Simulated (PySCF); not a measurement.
Vertical excitations of a molecule C₄H₆N₂ from TDDFT-PBE/def2-SVPD in PySCF, as energy in eV (oscillator strength): 3.64 (0.011), 5.51 (0.007), 5.83 (0.053), 5.88 (0.238), 6.07 (0.037), 6.25 (0.005), 6.51 (0.002), 6.60 (0.001), 7.01 (0.010), 7.03 (0.063). Lowest triplet (TDA): 3.44 eV. The structure is a stationary point at B3LYP-D3(BJ)/def2-SVP. Other conformers were not sampled.

Which structure fits?
A) N#C/C=C\CN
B) Cn1ccnc1
C) C/N=C(\C)C#N
D) C1=NCCN=C1

A, N#C/C=C\CN
